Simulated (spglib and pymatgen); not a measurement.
Space group P6₃ (No. 173); a = b = 10.2482 Å, c = 6.0318 Å, α = β = 90.00°, γ = 120.00°

```
atom  site  symmetry       x       y       z
----  ----  --------  ------  ------  ------
La      6c         1  0.1400  0.3747  0.2346
Mn      2a       3..  0.0000  0.0000  0.4949
Al      2b       3..  0.6667  0.3333  0.1550
S       2b       3..  0.3333  0.6667  0.0244
S       6c         1  0.2355  0.1467  0.2587
S       6c         1  0.5199  0.1013  0.0093
```

Generate every atomic position in the conventional cell.

24 atoms, in fractional coordinates:

| atom | x | y | z |
|---|---|---|---|
| La | 0.1400 | 0.3747 | 0.2346 |
| La | 0.2347 | 0.8600 | 0.2346 |
| La | 0.3747 | 0.2347 | 0.7346 |
| La | 0.6253 | 0.7653 | 0.2346 |
| La | 0.7653 | 0.1400 | 0.7346 |
| La | 0.8600 | 0.6253 | 0.7346 |
| Mn | 0.0000 | 0.0000 | 0.4949 |
| Mn | 0.0000 | 0.0000 | 0.9949 |
| Al | 0.3333 | 0.6667 | 0.6550 |
| Al | 0.6667 | 0.3333 | 0.1550 |
| S | 0.3333 | 0.6667 | 0.0244 |
| S | 0.6667 | 0.3333 | 0.5244 |
| S | 0.0888 | 0.2355 | 0.7587 |
| S | 0.1467 | 0.9112 | 0.7587 |
| S | 0.2355 | 0.1467 | 0.2587 |
| S | 0.7645 | 0.8533 | 0.7587 |
| S | 0.8533 | 0.0888 | 0.2587 |
| S | 0.9112 | 0.7645 | 0.2587 |
| S | 0.1013 | 0.5814 | 0.5093 |
| S | 0.4186 | 0.5199 | 0.5093 |
| S | 0.4801 | 0.8987 | 0.5093 |
| S | 0.5199 | 0.1013 | 0.0093 |
| S | 0.5814 | 0.4801 | 0.0093 |
| S | 0.8987 | 0.4186 | 0.0093 |

Coordinates from mp-866692 of the Materials Project (computed, not measured). Worked out with spglib and pymatgen to 0.01 Å.
